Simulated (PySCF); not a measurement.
Gas-phase reaction: 2 SiN + 6 NH₃ → 2 Si(NH₂)₄ + H₂

Energies from PySCF, thermal terms from the rigid-rotor harmonic-oscillator model, ideal gas at 1 bar. † marks an energy on the PBE0/def2-TZVP geometry and frequencies; other levels use their own. 6-31G* has spherical d functions here. Open shells (unrestricted): SiN (multiplicity 2); the rest are closed-shell singlets. B3LYP is the form with VWN-RPA correlation. Si(NH₂)₄: computed as isolated molecules; such fragments, hydroxides, amides, oligomers or adducts are transient or little studied in the gas. The harmonic model lacks anharmonicity and excited electronic states, which grow with temperature; levels with a mode under 35 cm⁻¹ are left out. Internal rotation in Si(NH₂)₄ is treated as a harmonic vibration of one conformer, which makes the entropy rough.

```
level               ΔE electronic, kJ  ΔH°(298 K), kJ  ΔS°(298 K), J/K  ΔG°(1200 K), kJ
------------------  -----------------  --------------  ---------------  ---------------
B3LYP/6-31G*                    -1335           -1327             -788             -439
B3LYP/def2-TZVP†                -1362           -1352             -785             -468
BLYP/def2-TZVP†                 -1240           -1230             -785             -346
M06-2X/def2-TZVP†               -1532           -1523             -785             -638
PBE/def2-TZVP†                  -1356           -1347             -785             -462
PBE0/def2-SVP†                  -1458           -1448             -785             -563
PBE0/def2-TZVP                  -1460           -1451             -785             -566
r2SCAN/def2-TZVP†               -1468           -1459             -785             -574
LDA/def2-TZVP†                  -1611           -1601             -785             -716
ωB97M-V/def2-TZVP†              -1490           -1481             -785             -596
ωB97X-V/def2-TZVP†              -1521           -1512             -785             -627
```
ΔH° is lowest at LDA/def2-TZVP† and highest at BLYP/def2-TZVP†. No reference value is set beside these.
